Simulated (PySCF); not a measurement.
Gas-phase reaction: HOI + HOCl ⇌ ICl + H2O2

Method: PySCF energies plus ideal-gas RRHO corrections (1 bar). S°(298 K) at PBE0/def2-TZVP differs from the NASA 1993 table for H2O2 (-8 J/mol/K); whether the harmonic model or the table's entry is off was not settled. † marks an energy on the PBE0/def2-TZVP geometry and frequencies. MP2 freezes the core. All species are closed-shell singlets. I: scalar-relativistic def2 core potential, no spin-orbit coupling. No R ln 2 is added for the mirror-image form of H2O2. MP2 isn't extrapolated to the basis-set limit; its ΔH°(298 K) is 7.9 kJ in def2-SVP and 28.8 kJ in def2-TZVPP. The harmonic model lacks anharmonicity and excited electronic states, which grow with temperature; levels with a mode under 35 cm⁻¹ are left out. Internal rotation in H2O2 is treated as a harmonic vibration of one conformer, which makes the entropy rough.

ΔH° and ΔS° at 298 K: MP2/def2-SVP† 8 kJ, -17 J/K; MP2/def2-TZVPP† 29 kJ, -17 J/K; r2SCAN/def2-TZVP† 18 kJ, -17 J/K; LDA/def2-TZVP† 20 kJ, -17 J/K; ωB97M-V/def2-TZVP† 18 kJ, -17 J/K.

**Question.** With the heat capacities included, give log10 K (1 bar) at 500, 800, 1200, 1400, 1800 K from MP2/def2-SVP†, MP2/def2-TZVPP†, r2SCAN/def2-TZVP†, LDA/def2-TZVP†, ωB97M-V/def2-TZVP†.

**Answer.** 
```json
[
 {"T (K)": "500", "MP2/def2-SVP†": "-1.7", "MP2/def2-TZVPP†": "-3.9", "r2SCAN/def2-TZVP†": "-2.8", "LDA/def2-TZVP†": "-3.0", "ωB97M-V/def2-TZVP†": "-2.8"},
 {"T (K)": "800", "MP2/def2-SVP†": "-1.4", "MP2/def2-TZVPP†": "-2.7", "r2SCAN/def2-TZVP†": "-2.0", "LDA/def2-TZVP†": "-2.2", "ωB97M-V/def2-TZVP†": "-2.1"},
 {"T (K)": "1200", "MP2/def2-SVP†": "-1.2", "MP2/def2-TZVPP†": "-2.1", "r2SCAN/def2-TZVP†": "-1.6", "LDA/def2-TZVP†": "-1.7", "ωB97M-V/def2-TZVP†": "-1.6"},
 {"T (K)": "1400", "MP2/def2-SVP†": "-1.1", "MP2/def2-TZVPP†": "-1.9", "r2SCAN/def2-TZVP†": "-1.5", "LDA/def2-TZVP†": "-1.6", "ωB97M-V/def2-TZVP†": "-1.5"},
 {"T (K)": "1800", "MP2/def2-SVP†": "-1.0", "MP2/def2-TZVPP†": "-1.6", "r2SCAN/def2-TZVP†": "-1.3", "LDA/def2-TZVP†": "-1.4", "ωB97M-V/def2-TZVP†": "-1.3"}
]
```
